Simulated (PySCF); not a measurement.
Gas-phase reaction: 3 ZnCH3 + 3 C3H7 (n-propyl) = 3 ZnH2 + 4 C3H6 (propylene)

Computed with PySCF and rigid-rotor harmonic-oscillator thermochemistry at 1 bar. † marks an energy on the PBE0/def2-TZVP geometry and frequencies; other levels use their own. CCSD(T) freezes the core. 6-31G* has spherical d functions here. Open shells (unrestricted): ZnCH3 (multiplicity 2), C3H7 (n-propyl) (multiplicity 2); the rest are closed-shell singlets. B3LYP is the form with VWN-RPA correlation. Zn: all electrons, no relativistic terms. No R ln 2 is added for the mirror-image form of C3H7 (n-propyl). ZnCH3, ZnH2: computed as isolated molecules; such fragments, hydroxides, amides, oligomers or adducts are transient or little studied in the gas. CCSD(T) isn't extrapolated to the basis-set limit. The harmonic model lacks anharmonicity and excited electronic states, which grow with temperature; levels with a mode under 35 cm⁻¹ are left out. Internal rotation in C3H7 (n-propyl), C3H6 (propylene) is treated as a harmonic vibration of one conformer, which makes the entropy rough.

```json
[
 {"level": "B3LYP/6-31G*", "ΔE electronic, kJ": "-256", "ΔH°(298 K), kJ": "-298", "ΔS°(298 K), J/K": "47", "ΔG°(1400 K), kJ": "-370"},
 {"level": "B3LYP/def2-TZVP†", "ΔE electronic, kJ": "-345", "ΔH°(298 K), kJ": "-380", "ΔS°(298 K), J/K": "33", "ΔG°(1400 K), kJ": "-424"},
 {"level": "CCSD(T)/def2-SVP†", "ΔE electronic, kJ": "-356", "ΔH°(298 K), kJ": "-391", "ΔS°(298 K), J/K": "33", "ΔG°(1400 K), kJ": "-435"},
 {"level": "PBE0/def2-SVP†", "ΔE electronic, kJ": "-279", "ΔH°(298 K), kJ": "-314", "ΔS°(298 K), J/K": "33", "ΔG°(1400 K), kJ": "-359"},
 {"level": "PBE0/def2-TZVP", "ΔE electronic, kJ": "-286", "ΔH°(298 K), kJ": "-321", "ΔS°(298 K), J/K": "33", "ΔG°(1400 K), kJ": "-365"},
 {"level": "r2SCAN/def2-TZVP†", "ΔE electronic, kJ": "-279", "ΔH°(298 K), kJ": "-315", "ΔS°(298 K), J/K": "33", "ΔG°(1400 K), kJ": "-359"},
 {"level": "ωB97X-V/def2-TZVP†", "ΔE electronic, kJ": "-368", "ΔH°(298 K), kJ": "-403", "ΔS°(298 K), J/K": "33", "ΔG°(1400 K), kJ": "-447"}
]
```
ΔH° is lowest at ωB97X-V/def2-TZVP† and highest at B3LYP/6-31G*. No reference value is set beside these.
